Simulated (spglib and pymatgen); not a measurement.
PNO: orthorhombic, a = 4.4476 Å, b = 4.7771 Å, c = 7.0044 Å, α = 90.00°, β = 90.00°, γ = 90.00°.

### Question
Give the spacings of the planes (123) and (332) and the angle between them.

### Answer
d(123) = 1.563 Å, d(332) = 1.036 Å, angle between normals 29.6°; both lie in the zone [-5 7 -3].

### Question
Compute d for (2 -2 3) and (-2 1 1) and their interplanar angle.

### Answer
d(2 -2 3) = 1.335 Å, d(-2 1 1) = 1.937 Å, angle between normals 126.3°; both lie in the zone [-5 -8 -2].

### Question
Give the spacings of the planes (-1 0 1) and (3 -2 -1) and the angle between them.

### Answer
d(-1 0 1) = 3.755 Å, d(3 -2 -1) = 1.240 Å, angle between normals 143.2°; both lie in the zone [111].

Coordinates from mp-753671 of the Materials Project (computed, not measured). By spglib and pymatgen, symprec 0.01 Å.
